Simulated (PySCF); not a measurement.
Gas-phase reaction: 2 SnF2 + 2 FO ⇌ Sn2O2 + 6 F

Computed with PySCF and rigid-rotor harmonic-oscillator thermochemistry at 1 bar. † marks an energy on the PBE0/def2-TZVP geometry and frequencies; other levels use their own. CCSD(T) freezes the core. Open shells (unrestricted): FO (multiplicity 2), F (multiplicity 2); the rest are closed-shell singlets. Spin-orbit splitting is ignored; it lowers the true energy and changes the entropy of FO, F. Sn: scalar-relativistic def2 core potential, no spin-orbit coupling. Sn2O2: computed as isolated molecules; such fragments, hydroxides, amides, oligomers or adducts are transient or little studied in the gas. CCSD(T) isn't extrapolated to the basis-set limit. Warning, large T1 diagnostic: Sn2O2 (CCSD(T)/def2-TZVPP†).

| level | ΔH°(298 K), kJ |
|---|---|
| CCSD(T)/def2-SVP† | … |
| CCSD(T)/def2-TZVPP† | 980 |
| PBE/def2-SVP | … |
| PBE/def2-TZVP† | 1237 |
| PBE0/def2-SVP† | 1046 |
| PBE0/def2-TZVP | 1059 |
| r2SCAN/def2-TZVP† | … |

Question: What belongs in the gaps?

Answer: 
- CCSD(T)/def2-SVP†, ΔH°(298 K), kJ: 909
- PBE/def2-SVP, ΔH°(298 K), kJ: 1244
- r2SCAN/def2-TZVP†, ΔH°(298 K), kJ: 1101
